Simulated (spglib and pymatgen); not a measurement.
**NdTlSe$_{2}$: a form to analyse**

Space group R-3m, hexagonal axes (No. 166); a = b = 4.315 Å, c = 23.133 Å, α = β = 90.00°, γ = 120.00°

```
atom  site  symmetry       x       y       z
----  ----  --------  ------  ------  ------
Nd      3a       -3m  0.0000  0.0000  0.0000
Tl      3b       -3m  0.0000  0.0000  0.5000
Se      6c        3m  0.0000  0.0000  0.2629
```

**Question.** List the strongest reflections for Cu Kα1 radiation (λ = 1.54056 Å).

**Answer.** Simulated powder pattern, Cu Kα1, λ = 1.54056 Å (kinematic, ideal powder, no thermal factors, no anomalous dispersion; the 30 strongest lines at most, above 1 %, up to 2θ = 90°):

```
2θ (°)  I/Imax (%)                    hkl
------  ----------  ---------------------
23.05          9.1                 (0006)
24.10          3.0             (1 0 -1 1)
25.02           19             (0 1 -1 2)
28.41          100             (1 0 -1 4)
30.73          4.9             (0 1 -1 5)
34.88          2.2                 (0009)
39.37           38             (0 1 -1 8)
41.84           37             (1 1 -2 0)
46.11          6.2            (1 0 -1 10)
47.10          6.5             (0 0 0 12)
48.30          8.2             (1 1 -2 6)
49.37          3.3             (2 0 -2 2)
51.35           19             (0 2 -2 4)
55.57          3.5             (1 1 -2 9)
57.30          2.3            (1 0 -1 13)
58.79           12             (2 0 -2 8)
61.29          3.7            (0 1 -1 14)
64.00          2.4            (0 2 -2 10)
64.80           15            (1 1 -2 12)
66.65          2.7             (1 2 -3 2)
68.30           17             (2 1 -3 4)
69.68          4.9            (1 0 -1 16)
74.74           12             (1 2 -3 8)
76.40          6.3             (3 0 -3 0)
76.97          1.9            (2 0 -2 14)
79.43          2.6            (2 1 -3 10)
81.06          1.9  (3 0 -3 6)+(0 3 -3 6)
84.70          3.0            (0 2 -2 16)
88.40          2.1            (0 1 -1 20)
88.48          3.9            (1 1 -2 18)
```

The structure is the DFT-relaxed one (GGA, GGA+U or r2SCAN) of Materials Project entry mp-568588. (spglib and pymatgen; tolerance 0.01 Å.)
